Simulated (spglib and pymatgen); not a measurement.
# Tb₄MgRu in F-43m

Space group F-43m (No. 216); a = 13.721 Å, b = 13.721 Å, c = 13.721 Å, α = 90.00°, β = 90.00°, γ = 90.00°

```json
[
 {"atom": "Tb", "site": "16e", "symmetry": ".3m", "x": "0.4066", "y": "0.4066", "z": "0.4066"},
 {"atom": "Tb", "site": "24g", "symmetry": "2.mm", "x": "0.2500", "y": "0.2500", "z": "0.5628"},
 {"atom": "Tb", "site": "24f", "symmetry": "2.mm", "x": "0.0000", "y": "0.0000", "z": "0.1883"},
 {"atom": "Mg", "site": "16e", "symmetry": ".3m", "x": "0.1714", "y": "0.1714", "z": "0.1714"},
 {"atom": "Ru", "site": "16e", "symmetry": ".3m", "x": "0.6114", "y": "0.6114", "z": "0.6114"}
]
```

Describe the stacking of atomic layers parallel to (110) and the surface mesh of an ideal cut.

Surface mesh 9.702 Å × 13.721 Å, angle 90.0°, area 133.12 Å². The stacking repeats (up to a lateral shift) every 4.851 Å. Layers (atoms within 0.1 Å grouped), per mesh:

```csv
layer,height (Å),atoms,gap to next (Å)
1,0.00,Tb6 Mg2 Ru2,1.53
2,1.53,Mg,0.29
3,1.82,Tb5,0.34
4,2.16,Ru,0.53
5,2.69,Ru,0.34
6,3.03,Tb5,0.29
7,3.33,Mg,1.53
```

Structure: Materials Project mp-1208484, relaxed with DFT. Worked out with spglib and pymatgen to 0.01 Å.
